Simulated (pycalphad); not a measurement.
All values are pycalphad results on the COST 507 light-alloy database (1999) (1 atm), not direct measurements. The database dates from 1999; later assessments differ in places, in temperatures and in the compounds included. Phase fractions are per mole of atoms.

Alloy Mg-10.53Al (at.%). At 577 °C the liquid holds 12.6 and the HCP_A3 solid 3.59 at.% Al; the final invariant liquid holds 31 at.%.

Q: Use the Scheil equation x_L = x₀ f_L^(k−1) with a constant partition coefficient to estimate the liquid left at the invariant point, and compare with a stepwise Scheil-Gulliver run on the full database.

A: k = 0.28, so f_L = (31/10.53)^(1/(k − 1)) ≈ 0.22. The stepwise run (steps of 2 K), in which k changes along the path, leaves 0.21 at 436 °C.

HCP_A3 is hcp.
